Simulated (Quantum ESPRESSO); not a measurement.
# Quick settings and what they miss: AlFe3 (P1, 4 atoms in the cell)

Self-consistent single point.

```
AlFe3
1.0
    0.00000     2.88714     2.88714
    2.88714     0.00000     2.88714
    2.88714     2.88714     0.00000
Al Fe
1 3
Cartesian
 -0.00851   0.00003  -0.00631
  2.90596   2.85544   2.91380
  1.44064   1.46213   1.42987
  4.32333   4.34383   4.32405
```
Moments meant for the start (each program seeds them in its own way; μB, in the order of the atoms Al Fe Fe Fe): 0.0 4.0 4.0 4.0.

Computed with LDA (PZ), PSlibrary PAW (LDA) pseudopotentials (plane waves; Quantum ESPRESSO).

Base settings: ecutwfc = 55 Ry; ecutrho = 330 Ry; occupations = smearing; smearing = fermi-dirac; degauss = 0.0073499 Ry; nspin = 2; potentials = {Al: Al.pz-n-kjpaw_psl.1.0.0.UPF, Fe: Fe.pz-n-kjpaw_psl.1.0.0.UPF}; K_POINTS = automatic 5 5 5 0 0 0; conv_thr = 1e-09 Ry; mixing_beta = 0.3.

Tight run (finer mesh or higher cutoff; not a proven limit): ecutwfc: 55 Ry → 77 Ry; ecutrho: 330 Ry → 462 Ry; conv_thr: 1e-09 Ry → 7.3e-11 Ry; K_POINTS: automatic 5 5 5 0 0 0 → automatic 7 7 7 0 0 0. It gave Fermi level (on the code's own zero) 11.50 eV; pressure -17.47 GPa; largest force (vector length) 0.352 eV/Å; size of the cell's spin moment 5.59 μB; site moments (μB, in the program's spheres or projections) Al -0.06, Fe 2.29, Fe 1.71, Fe 1.71.

Quick runs, as changes from the base:
- A: the base itself
- B: ecutwfc: 55 Ry → 38 Ry; ecutrho: 330 Ry → 228 Ry; smearing: fermi-dirac → gaussian; degauss: 0.0073499 Ry → 0.019992 Ry; K_POINTS: automatic 5 5 5 0 0 0 → automatic 4 4 4 0 0 0

Energies are extrapolated to zero smearing width, which holds to low order in the width alone (under cold and Methfessel-Paxton smearing the free energy itself is taken).

The count of work is k-points × plane waves × bands × iterations; it is no time. Core times come from one kind of shared machine and are given to one figure; runs under 30 s give none.

The starting cell comes from a database of computed structures (which also holds hypothetical and non-ambient phases and stackings), without a prior relaxation at this level. Its atoms were displaced at random from the sites of space group no. 225. The magnetic order is the one reached from the typed start; others were not searched systematically. In the base run, with a pressure of about -18 GPa the cell is away from its equilibrium volume at this level.

```
run  energy less tight (meV/atom)  pressure less tight (GPa)  largest miss in a force vector (eV/Å)  size of the net moment less tight (μB/atom)  count of work / tight  core time / tight (rough)
---  ----------------------------  -------------------------  -------------------------------------  -------------------------------------------  ---------------------  -------------------------
A                             5.1                      -0.37                                  0.020                                        -0.02                   0.18                        0.2
B                            28.1                       0.52                                  0.036                                         0.06                  0.086                       0.08
```

Among the runs at the tight run's level, the energy misses run from 5.1 to 28.1 meV/atom.

Left out of this page: 4 runs of the series outside the window shown, repeating another row's setting, or not comparable.
